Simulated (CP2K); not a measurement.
Input and output of a self-consistent single point for CdS (P6_3mc, 8 atoms in the cell) (CP2K).

Method of the run: PBE, GPW, DZVP-MOLOPT-SR-GTH basis, GTH-PBE potentials (GTH_POTENTIALS) in CP2K 2026.2.

The change in words: lattice scaled by 0.98. Reference geometry:
```
CdS
1.0
    4.18217     0.00000     0.00000
   -2.09109     3.62187     0.00000
    0.00000     0.00000    13.69136
Cd S
4 4
Direct
  0.00000   0.00000   0.00000
  0.00000   0.00000   0.50000
  0.66667   0.33333   0.75018
  0.33333   0.66667   0.25018
  0.00000   0.00000   0.81216
  0.00000   0.00000   0.31216
  0.66667   0.33333   0.56329
  0.33333   0.66667   0.06329
```

Reference input (self-consistent single point, DFT PBE, GPW, DZVP-MOLOPT-SR-GTH basis, GTH-PBE potentials (GTH_POTENTIALS)): CUTOFF = 500 Ry; REL_CUTOFF = 40 Ry; SMEAR/METHOD = GAUSSIAN; SIGMA = 0.1 eV; KPOINTS/SCHEME = MONKHORST-PACK 6 6 2; GAMMA_CENTERED = T; XC_FUNCTIONAL = PBE; Cd/BASIS_SET = DZVP-MOLOPT-SR-GTH-q12; Cd/POTENTIAL = GTH-PBE-q12; S/BASIS_SET = DZVP-MOLOPT-SR-GTH-q6; S/POTENTIAL = GTH-PBE-q6; METHOD = GPW. This run's input differs from it in these lines:

```diff
@@ -64,5 +64,5 @@
     &CELL
-      A 4.18217200 0.00000000 0.00000000
-      B -2.09108600 3.62186700 0.00000000
-      C 0.00000000 0.00000000 13.69135800
+      A 4.09852900 0.00000000 0.00000000
+      B -2.04926400 3.54943000 0.00000000
+      C 0.00000000 0.00000000 13.41753100
       PERIODIC XYZ
```

Output, abridged:

```
 SCF WAVEFUNCTION OPTIMIZATION

  Step     Update method      Time    Convergence         Total energy    Change
     1 NoMix/Diag. 0.20E+00      -     1.73618605      -225.5578862462 -2.26E+02
     2 Broy./Diag. 0.20E+00      -     0.04151806      -224.6559535644  9.02E-01
     3 Broy./Diag. 0.20E+00      -     0.11990497      -224.9883007480 -3.32E-01
     4 Broy./Diag. 0.20E+00      -     0.00367847      -225.3903899460 -4.02E-01
     5 Broy./Diag. 0.20E+00      -     0.00569661      -225.3327791895  5.76E-02
     6 Broy./Diag. 0.20E+00      -     0.00028867      -225.3191417839  1.36E-02
   [... 6 lines left out ...]
    13 Broy./Diag. 0.20E+00      -     0.00000671      -225.2885683341 -7.03E-06
    14 Broy./Diag. 0.20E+00      -     0.00000154      -225.2886005127 -3.22E-05
    15 Broy./Diag. 0.20E+00      -     0.00000464      -225.2885956365  4.88E-06
    16 Broy./Diag. 0.20E+00      -     0.00000062      -225.2885958070 -1.71E-07
  *** SCF run converged in    16 steps ***

  Overlap energy of the core charge distribution:               0.00000000168763
  Self energy of the core charge distribution:               -392.14839625293405
  Core Hamiltonian energy:                                    118.46204044035879
  Hartree energy:                                              84.08809659745592
  Exchange-correlation energy:                                -35.69033659357594
  Smearing free energy correction:                             -0.00000000000000
  Fermi energy:                                                 0.14871134115910

  Total energy:                                              -225.28859580700765
  Total energy (extrapolated to sigma->0):                   -225.28859580700765

   [... lines left out ...]

 STRESS| Analytical stress tensor [bar]
 STRESS|                        x                   y                   z
 STRESS|      x        5.38256073748E+04   2.07629884638E+01  -3.33796107141E-06
 STRESS|      y        2.07629884638E+01   5.38512728856E+04   5.82217317505E-04
 STRESS|      z       -3.33796107141E-06   5.82217317505E-04   5.22426415957E+04
 STRESS| 1/3 Trace                                             5.33065072854E+04
```

The run converged in 16 iterations. Against the reference run the free energy goes up by 30.7 meV/atom, the pressure goes from 1.31 to 5.33 GPa, the largest force goes from 0.081 to 0.094 eV/Å and the gap on the mesh goes from 1.040 to 1.182 eV.

The starting cell was generated: these elements placed on a structure prototype, without a prior relaxation; it need not be a known phase or ordering of this composition. Its lattice was rescaled by a random factor within 2.5 % of one. For this run, on top of that: lattice scaled by 0.98. Values carry the incompleteness of an atom-centred basis. With a pressure of about 5 GPa the cell is away from its equilibrium volume at this level.

Cost on one core of a shared machine: roughly 60 s.
